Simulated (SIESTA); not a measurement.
SIESTA 5.4.2, DFT, PBE, numerical atomic orbitals DZP, PseudoDojo PBE standard norm-conserving (rewritten from UPF to PSML): Nb2O5, supercell, atoms displaced (from the phase in space group 12, mp-1595) (O10Nb4), 14 atoms. Basis and mesh were picked for this test and aren't claimed converged.

```json
{
  "cell": "6.78, 6.78, 8.04 Å; 90.8, 90.8, 33°",
  "distance_to_the_nearest_atom": "1.76 to 2.01 Å",
  "task": "md",
  "k mesh": "4×4×2",
  "PAO.BasisSize": "DZP",
  "PAO.EnergyShift": "0.01 Ry",
  "MeshCutoff": "300 Ry",
  "ElectronicTemperature": "300 K",
  "MaxSCFIterations": "200",
  "SCF.Mixer.Method": "Pulay",
  "SCF.Mixer.History": "6",
  "SCF.DM.Tolerance": "0.0001",
  "Diag.ParallelOverK": "true",
  "MD.TypeOfRun": "Verlet",
  "MD.InitialTimeStep": "1",
  "MD.FinalTimeStep": "6",
  "MD.LengthTimeStep": "1 fs",
  "MD.InitialTemperature": "0 K",
  "SolutionMethod": "diagon (default)",
  "Diag.Algorithm": "Divide-and-Conquer (default)",
  "SCF.Mix": "Hamiltonian (default)",
  "SCF.H.Tolerance": "0.001 eV (default)",
  "SCF.Mixer.Variant": "stable (default)",
  "k-points": "23",
  "basis_orbitals": "206",
  "electrons": "112",
  "real_space_mesh": "72×72×144"
}
```

One run each.

All on 2 ranks. Base settings, kept where nothing else is said: SCF.Mixer.Weight = 0.25, DM.History.Depth = 1 (default), DM.AllowReuse = true (default). The settings tried:
- DM.History.Depth = 4
- DM.History.Depth = 2
- DM.History.Depth = 0
- DM.History.Depth = 3
- DM.AllowReuse = false
- SCF.Mixer.Weight = 0.4
- the base settings

### Question
Name the extremes by SCF iterations (all steps, the first included): fewest, most, and any that don't converge.

### Answer
Fewest SCF iterations (all steps, the first included), with those close behind: DM.History.Depth = 3 (31); DM.History.Depth = 4 (31); DM.History.Depth = 2 (32). Most among those that reach the base run's result: DM.AllowReuse = false (72). All converged.

```
setting                 SCF iterations (all steps, the first included)        end
----------------------  ----------------------------------------------  ---------
DM.History.Depth = 3                                                31  converged
DM.History.Depth = 4                                                31  converged
DM.History.Depth = 2                                                32  converged
the base settings                                                   39  converged
DM.History.Depth = 0                                                39  converged
SCF.Mixer.Weight = 0.4                                              40  converged
DM.AllowReuse = false                                               72  converged
```
